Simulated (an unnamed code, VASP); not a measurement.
# GaGeHPb in two plane-wave programs

Wanted: the spread between two codes on one cell, functional and k mesh. The cell is generated by rule, not measured, and may not be a known phase. The two relaxations start from unlike cells of this crystal (the structure described is the unnamed code's start), so only their ends are compared.

Main program and level: unnamed code; plane waves, with VASP 6.6.1 beside it; PBEsol.

The structure was built from a prototype and need not be the compound's stable phase.

## 1. The structure

The structure is trigonal, space group P3m1 (No. 156). Conventional cell: a = 3.832 Å, b = 3.832 Å, c = 4.430 Å, α = 90.00°, β = 90.00°, γ = 120.00°. Pb has 3 H at 2.23 Å nearest. Nearest to Ga lie 1 H at 1.61 Å and 3 Ge at 2.30 Å. Nearest to Ge lie 3 Ga at 2.30 Å. H has 1 Ga at 1.61 Å and 3 Pb at 2.23 Å nearest. Farther neighbours are not listed.

## 2. VASP: relaxation of cell and atoms, PBEsol

The relaxed volume is the usual yardstick between codes: in a stiff, nearly cubic crystal its relative difference is about their pressure difference at one cell divided by the bulk modulus.

Lines of VASP's logs that name or quote its potential files are left out.

INCAR

```
SYSTEM = GaGeHPb
PREC = Accurate
ENCUT = 500
EDIFF = 1E-07
NELM = 120
ISMEAR = 0
SIGMA = 0.1
LREAL = .FALSE.
ALGO = Normal
GGA = PS
NBANDS = 27
LORBIT = 11
LWAVE = .FALSE.
LCHARG = .FALSE.
ISIF = 3
IBRION = 2
NSW = 80
EDIFFG = -0.005
LASPH = .TRUE.
GGA_COMPAT = .FALSE.
NELMIN = 4
KPAR = 2
```

POSCAR

```
GaGeHPb
1.0
    4.2052356392      0.0000000000      0.0000000000
   -2.1026178196      3.6418414862      0.0000000000
    0.0000000000      0.0000000000      4.7557833228
Pb Ga Ge H
1 1 1 1
Direct
    0.3333332831      0.6666665662      0.0102574655
    0.0000000000      0.0000000000      0.5602444077
    0.6666667169      0.3333334338      0.4228103306
    0.0000000000      0.0000000000      0.9254875938
```

KPOINTS

```
Automatic mesh
0
Gamma
6 6 4
0 0 0
```

The projector-augmented-wave data sets are Pb_d, Ga_d, Ge_d and H (PBE family, release 64).

Command:

```bash
> mpirun -np 2 vasp_std
```

Numbers of over 12 decimals in the logs are rounded to 6 here.

The log of the run:

```text
[banner, memory and clock lines left out]
running    2 mpi-ranks, on    1 nodes
 distrk:  each k-point on    1 cores,    2 groups
 distr:  one band on    1 cores,    1 groups

 POSCAR found type information on POSCAR PbGaGeH
 POSCAR found :  4 types and       4 ions
|                                                                             |
|               ----> ADVICE to this user running VASP <----                  |
|                                                                             |
|     You enforced a specific xc type in the INCAR file but a different       |
|     [... a line on the potential file left out ...]
|     I HOPE YOU KNOW WHAT YOU ARE DOING!                                     |
|                                                                             |

 LDA part: xc-table for (Slater+PW92), standard interpolation
 POSCAR, INCAR and KPOINTS ok, starting setup
 FFT: planning ... GRIDC
 FFT: planning ... GRID_SOFT
 FFT: planning ... GRID
 WAVECAR not read
 entering main loop
       N       E                     dE             d eps       ncg     rms          rms(c)
DAV:   1     0.358942347535E+03    0.35894E+03   -0.20853E+04  1352   0.310E+03
DAV:   2     0.357880711701E+02   -0.32315E+03   -0.31746E+03  1296   0.622E+02
DAV:   3    -0.132405162863E+02   -0.49029E+02   -0.48502E+02  1538   0.193E+02
DAV:   4    -0.153715149943E+02   -0.21310E+01   -0.21276E+01  1537   0.439E+01
DAV:   5    -0.154251560915E+02   -0.53641E-01   -0.53632E-01  1646   0.756E+00    0.365E+00
DAV:   6    -0.149645429785E+02    0.46061E+00   -0.66769E-01  1612   0.748E+00    0.179E+00
DAV:   7    -0.148800387079E+02    0.84504E-01   -0.53918E-01  1801   0.437E+00    0.396E-01
DAV:   8    -0.148806156792E+02   -0.57697E-03   -0.62074E-02  1403   0.207E+00    0.250E-01
DAV:   9    -0.148804974731E+02    0.11821E-03   -0.34251E-03  1559   0.614E-01    0.569E-02
DAV:  10    -0.148804862405E+02    0.11233E-04   -0.62522E-04  1759   0.286E-01    0.333E-02
DAV:  11    -0.148804850801E+02    0.11604E-05   -0.59395E-05  1540   0.709E-02    0.776E-03
DAV:  12    -0.148804850833E+02   -0.31896E-08   -0.62323E-06  1703   0.173E-02    0.275E-03
DAV:  13    -0.148804849291E+02    0.15421E-06   -0.58231E-07  1398   0.499E-03    0.117E-03
DAV:  14    -0.148804848586E+02    0.70524E-07   -0.16570E-07   872   0.456E-03
   1 F= -.14880485E+02 E0= -.14879297E+02  d E =-.148805E+02
[...]
2 F= -.14880644E+02 E0= -.14879420E+02  d E =-.159188E-03
[...]
3 F= -.14880644E+02 E0= -.14879423E+02  d E =-.159358E-03
[...]
4 F= -.14880644E+02 E0= -.14879423E+02  d E =-.159525E-03
[...]
5 F= -.14880644E+02 E0= -.14879422E+02  d E =-.159617E-03
[...]
6 F= -.14880649E+02 E0= -.14879426E+02  d E =-.490383E-05
 trial-energy change:   -0.000005  1 .order   -0.000005   -0.000005   -0.000004
 step:   3.7192(harm=  3.7192)  dis= 0.00071  next Energy=   -14.880655 (dE=-0.102E-04)
 bond charge predicted
       N       E                     dE             d eps       ncg     rms          rms(c)
DAV:   1    -0.148806481672E+02    0.12304E-05   -0.34699E-03  1362   0.383E-01    0.886E-03
DAV:   2    -0.148806562519E+02   -0.80847E-05   -0.10077E-04  1816   0.823E-02    0.548E-03
DAV:   3    -0.148806557186E+02    0.53336E-06   -0.26224E-06  1601   0.192E-02    0.182E-03
DAV:   4    -0.148806556357E+02    0.82864E-07   -0.25349E-07  1133   0.533E-03
   7 F= -.14880656E+02 E0= -.14879428E+02  d E =-.111597E-04
 curvature:  -1.93 expect dE=-0.994E-05 dE for cont linesearch -0.105E-08
 trial: gam= 0.73772 g(F)=  0.183E-05 g(S)=  0.333E-05 ort =-0.557E-07 (trialstep = 0.107E+01)
 search vector abs. value=  0.818E-05
 reached required accuracy - stopping structural energy minimisation
```

Hardware: 2 MPI ranks of Intel Xeon Platinum 8375C at 2.90GHz (Ice Lake), shared host.

From OUTCAR (step 2):

```text
ion  position               nearest neighbor table
   1  0.333  0.667  0.010-   4 2.46   4 2.46   4 2.46   3 3.12   3 3.12   3 3.12   2 3.24   2 3.24
                             2 3.24
   2  0.000  0.000  0.560-   4 1.74   3 2.51   3 2.51   3 2.51   1 3.24   1 3.24   1 3.24
   3  0.667  0.333  0.423-   2 2.51   2 2.51   2 2.51   1 3.12   1 3.12   1 3.12
   4  0.000  0.000  0.925-   2 1.74   1 2.46   1 2.46   1 2.46

  LATTYP: Found a hexagonal cell.
 ALAT       =     4.2052356392
 C/A-ratio  =     1.1309195800

 Subroutine GETGRP returns: Found  6 space group operations
 (whereof  6 operations were pure point group operations)

The static configuration has the point symmetry C_3v.

 Found     24 irreducible k-points:

   k-points           NKPTS =     24   k-points in BZ     NKDIM =     24   number of bands    NBANDS=     27

   dimension x,y,z NGX =    32 NGY =   32 NGZ =   36
   dimension x,y,z NGXF=    64 NGYF=   64 NGZF=   72

   ENCUT  =  500.0 eV  36.75 Ry    6.06 a.u.   7.67  7.67  8.67*2*pi/ulx,y,z

   NELECT =      42.0000    total number of electrons

 k-points in reciprocal lattice and weights: Automatic mesh
   0.00000000  0.00000000  0.00000000       0.007
   0.16666667 -0.00000000  0.00000000       0.042
   0.33333333  0.00000000  0.00000000       0.042
   0.50000000  0.00000000  0.00000000       0.021
   0.16666667  0.16666667  0.00000000       0.042
   0.33333333  0.16666667  0.00000000       0.083
   0.33333333  0.33333333  0.00000000       0.014
   0.00000000  0.00000000  0.25000000       0.014
   0.16666667 -0.00000000  0.25000000       0.042
[...]
0.33333333  0.16666667  0.50000000       0.083
   0.33333333  0.33333333  0.50000000       0.014

 average (electrostatic) potential at core
       1 -91.5358       2 -64.1913       3 -72.6310       4 -30.4693

 E-fermi :   5.8360

 k-point     1 :       0.0000    0.0000    0.0000
  band No.  band energies     occupation
    ...
     17      -0.9281      2.00000
     18       1.1896      2.00000
     19       5.1185      2.00000
     20       5.6563      1.98893
     21       5.6563      1.98893
     22       6.8644      0.00000
     23       6.8644      0.00000
     24       6.9199      0.00000
     25      11.3063      0.00000
     26      12.4979      0.00000
    ...

 k-point     2 :       0.1667   -0.0000    0.0000
  band No.  band energies     occupation
    ...
     17      -0.8986      2.00000
     18       1.0800      2.00000
     19       3.3831      2.00000
     20       4.6047      2.00000
     21       4.6464      2.00000
     22       7.6760      0.00000
     23       8.1675      0.00000
     24       9.4148      0.00000
     25      10.3341      0.00000
     26      11.3743      0.00000
    ...

 k-point     3 :       0.3333    0.0000    0.0000
  band No.  band energies     occupation
    ...
     17      -1.6020      2.00000
     18       0.4549      2.00000
     19       2.9805      2.00000
     20       3.6454      2.00000
     21       4.1164      2.00000
     22       7.1610      0.00000
     23       8.4542      0.00000
     24       9.1974      0.00000
     25       9.8528      0.00000
     26      10.7825      0.00000
    ...

  Total       -0.0115657     -0.0115657      0.0029550     -0.0000000     -0.0000000      0.0000000
  in kB       -0.2535848     -0.2535849      0.0647908     -0.0000000     -0.0000000      0.0000000
  external PRESSURE =      -0.1474596 kB  Pullay stress =       0.0000000 kB

  energy-cutoff  :      500.00
  volume of cell :       73.07
      direct lattice vectors                 reciprocal lattice vectors
     4.210622742  0.000000000  0.000000000     0.237494561  0.137117526  0.000000000
    -2.105311371  3.646506856  0.000000000     0.000000000  0.274235053  0.000000000
     0.000000000  0.000000000  4.759216798     0.000000000  0.000000000  0.210118606

 POSITION                                       TOTAL-FORCE (eV/Angst)
 -----------------------------------------------------------------------------------
      0.00000      2.43100      0.04954        -0.000000      0.000000      0.003355
      0.00000      0.00000      2.66674         0.000000      0.000000     -0.004995
      2.10531      1.21550      2.01304         0.000000      0.000000      0.001210
      0.00000      0.00000      4.40266         0.000000      0.000000      0.000431
 -----------------------------------------------------------------------------------
    total drift:                                0.000001      0.000093     -0.000054

  FREE ENERGIE OF THE ION-ELECTRON SYSTEM (eV)
  ---------------------------------------------------
  free  energy   TOTEN  =       -14.8806556357 eV

  energy  without entropy=      -14.8782008480  energy(sigma->0) =      -14.87942824

 reached required accuracy - stopping structural energy minimisation

 total charge
# of ion       s       p       d       tot
------------------------------------------
    1        1.428   0.604   9.835  11.867
    2        0.924   0.776   9.987  11.687
    3        1.158   1.185   9.996  12.339
    4        0.496   0.011   0.000   0.507
--------------------------------------------------
tot          4.006   2.576  29.818  36.401

[... 3 further parts left out ...]
```

CONTCAR:

```
GaGeHPb
   1.00000000000000
     4.2106227417685167    0.0000000000000000    0.0000000000000000
    -2.1053113708842583    3.6465068561586720    0.0000000000000000
     0.0000000000000000    0.0000000000000000    4.7592167980045001
  Pb              Ga              Ge              H
     1     1     1     1
Direct
     0.3333332831000035    0.6666665662000000    0.0104094425954300
     0.0000000000000000    0.0000000000000000    0.5603324816466385
     0.6666667168999965    0.3333334338000000    0.4229762602751221
     0.0000000000000000    0.0000000000000000    0.9250816130828043
```

The k-mesh is coarse for a metal. The run keeps the 6 symmetry operations of its start, so it cannot find a distortion of lower symmetry.

[end of part 1 of 2]

[Lines on the potential files, build, host, timing and source positions are cut from VASP's logs without a mark.]

[Logs are printed without paths, hosts, clocks, repeated set-up lines and the standing remarks that a program may print on its own settings, such as how far it seeks lower states.]

[Hosts, paths, dates, database ids (printed as entryN), source tags and the programs' standing remarks are cut or masked in the printed files.]

[VASP runs that did not converge can be left out without a line of their own.]
